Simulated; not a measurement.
The gradient vanishes at this geometry of Al(Me)3(NH3) (point group C3v).

```xyz
17

Al    -0.1707     0.1512    -0.1522
C      1.1543     1.2472    -1.1616
H      1.8317     0.6424    -1.7885
H      1.7861     1.8750    -0.5101
H      0.6434     1.9420    -1.8496
C     -1.1061    -1.2965    -1.1544
H     -0.4273    -1.9015    -1.7798
H     -1.6551    -1.9946    -0.4992
H     -1.8566    -0.8730    -1.8431
C     -1.1951     1.0656     1.2935
H     -1.7422     0.3660     1.9485
H     -1.9566     1.7399     0.8664
H     -0.5630     1.6946     1.9437
N      1.1404    -1.0105     1.0166
H      1.7218    -0.4223     1.6200
H      0.6264    -1.6586     1.6199
H      1.7684    -1.5670     0.4300
```
Charge 0, spin multiplicity 1.

**Question.** A frequency calculation with PBE/def2-TZVP, restricted follows. What does it show?

**Answer.** Minimum. Modes (cm⁻¹): 78, 104, 109, 109, 127, 128 (the lowest ones).
